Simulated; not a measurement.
Input and output of a self-consistent single point for SnO₂ (Pnnm, 6 atoms in the cell) (unnamed code).

Method: LDA (PW92), default PAW files made with PBE (plane waves; the unnamed code).

```
CELL_PARAMETERS angstrom
      4.79135     0.00000     0.00000
      0.00000     4.86999     0.00000
      0.00000     0.00000     3.24317
ATOMIC_POSITIONS crystal
  Sn 0.50000 0.50000 0.50000
  Sn 0.00000 0.00000 0.00000
  O  0.29185 0.32104 0.00000
  O  0.70815 0.67896 0.00000
  O  0.79185 0.17896 0.50000
  O  0.20815 0.82104 0.50000
```

Reference input (self-consistent single point, DFT, PBEsol, plane waves, default PAW files made with PBE): kpoints.mp_grid.grid = 5 5 7; hamiltonian.xc = pbesol; hamiltonian.pseudopotentials = {kind: paw} (the program's default PAW files); scf.occupations.method = fixed. This run's input differs from it in these lines:

Input for the unnamed code:
```diff
@@ -17,3 +17,3 @@
 hamiltonian:
-  xc: pbesol
+  xc: lda
   pseudopotentials:
```

Output, abridged:

```
SCF iter   1: F=—  HF=-13980.244635 eV  |F-HF|=—  |Δ(HF+E_count)|=         —  Δρ=1.92e-2  dr2=2.41e-1  ethr=1.77e-3  ⟨swp⟩=4.5  Hψ=4339  notcnv=0  defer=144
all-band conjugate gradients solve this SCF's bands
preconditioner: auto → Resta (q_TF=auto, 2.563 Å⁻¹)
SCF iter   2: F=—  HF=-13980.177069 eV  |F-HF|=—  |Δ(HF+E_count)|=   6.76e-2  Δρ=4.94e-3  dr2=6.97e-3  ethr=4.63e-4  ⟨swp⟩=2.1  Hψ=1835  notcnv=0  defer=144
   [... lines left out ...]
SCF iter   4: F=—  HF=-13980.174141 eV  |F-HF|=—  |Δ(HF+E_count)|=   6.19e-4  Δρ=3.72e-4  dr2=8.88e-5  ethr=3.66e-6  ⟨swp⟩=3.0  Hψ=1889  notcnv=0  defer=143
SCF iter   5: F=—  HF=-13980.174140 eV  |F-HF|=—  |Δ(HF+E_count)|=   9.45e-7  Δρ=8.40e-5  dr2=4.53e-6  ethr=1.71e-7  ⟨swp⟩=2.3  Hψ=1523  notcnv=0  defer=63
SCF iter   6: F=—  HF=-13980.174141 eV  |F-HF|=—  |Δ(HF+E_count)|=   7.87e-7  Δρ=1.78e-5  dr2=1.79e-7  ethr=8.71e-9  ⟨swp⟩=2.5  Hψ=1536  notcnv=0  defer=63
SCF iter   7: F=-13980.174141 eV  HF=-13980.174141 eV  |F-HF|=2.48e-9  |Δ(HF+E_count)|=   3.32e-8  Δρ=2.61e-6  dr2=5.52e-9  ethr=1.92e-10  ⟨swp⟩=10.8  Hψ=6056  notcnv=0
SCF 1 converged in 7 iterations: F = -13980.174141 eV  dr2 = 5.52e-9
Free energy (F): -13980.174141 eV
Internal energy: -13980.174141 eV  (E = F + TS)
E sigma→0 (E₀):  -13980.174141 eV
Fermi energy:    8.217984 eV
--- Forces (eV/Å), atoms counted from 1 ---
  atom   1  Sn    -0.00000000     0.00000000     0.00000000
  atom   2  Sn     0.00000000     0.00000000     0.00000000
  atom   3  O      0.17573122     0.01213045    -0.00000000
  atom   4  O     -0.17573122    -0.01213045     0.00000000
  atom   5  O      0.17573122    -0.01213045     0.00000000
  atom   6  O     -0.17573122     0.01213045     0.00000000
--- Stress (GPa, compression-positive) ---
      -10.739754      -0.000000       0.000000
       -0.000000     -10.990730       0.000000
        0.000000       0.000000     -12.910097
  P = ⅓ Tr σ = -11.5469 GPa (-115.469 kbar)
  The stress holds the Pulay correction. Without it, at fixed plane waves, as pw.x and ABINIT print it: P = -12.6193 GPa
```

The run converged in 7 iterations. Against the reference run the pressure goes from -6.68 to -11.55 GPa, the largest force goes from 0.123 to 0.176 eV/Å and the gap on the mesh goes from 0.709 to 0.665 eV.

The starting cell comes from a database of computed structures (which also holds hypothetical and non-ambient phases and stackings), without a prior relaxation at this level. Its lattice was rescaled by a random factor within 2.5 % of one. With a pressure of about -12 GPa the cell is away from its equilibrium volume at this level. The unnamed code's pressure includes its estimate of the finite-basis (Pulay) stress. Without the estimate this run gives -12.62 GPa.
